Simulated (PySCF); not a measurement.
B3LYP has the VWN-RPA correlation part, as in Gaussian. 

Cartesian coordinates (Å):
```xyz
8

C      0.8532     0.0016     0.2235
C     -0.4235     0.7083    -0.1203
O     -1.2566     0.0220     0.8442
C     -0.4285    -0.7097    -0.0910
H      1.6170    -0.0171    -0.5490
H      1.2066     0.0216     1.2507
H     -0.7789     1.4532    -0.8094
H     -0.7893    -1.4799    -0.7486
```
Charge 0, multiplicity 1.

Problem. What is the computed HOMO, LUMO, dipole moment, HOMO–LUMO gap and total energy (B3LYP-D3(BJ)/def2-TZVP in PySCF 2.14.0)?

Solution. 
| Item | Result |
|---|---|
| HOMO | -6.48 eV |
| LUMO | 1.38 eV |
| dipole moment | 2.41 D |
| HOMO–LUMO gap | 7.86 eV |
| total energy | -191.9054 Ha |
